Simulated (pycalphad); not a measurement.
# Effect of Ti content in Al-Ti

CALPHAD calculation (pycalphad, COST 507 light-alloy database (1999)), 1 atm. These are 1990s assessments: newer ones move some temperatures and phases. Amounts are mole fractions of atoms.

```tsv
alloy	liquidus (K)	first solid	solidus (K)	phases at 640 K
Al-6.93Ti (at.%)	1483	AL3M_D022	938	fcc 0.73, AL3M_D022 0.27
Al-13.85Ti (at.%)	1581	AL3M_D022	938	AL3M_D022 0.55, fcc 0.45
Al-20.78Ti (at.%)	1630	AL3M_D022	938	AL3M_D022 0.83, fcc 0.17
Al-27.7Ti (at.%)	1646	AL3M_D022	1646	AL3M_D022 0.68, AL2TI 0.32
```

Database names, with the compositions (at.%) that they take in these runs: AL3M_D022: Al 72-75 Ti 25-28; AL2TI: Al 67 Ti 33.
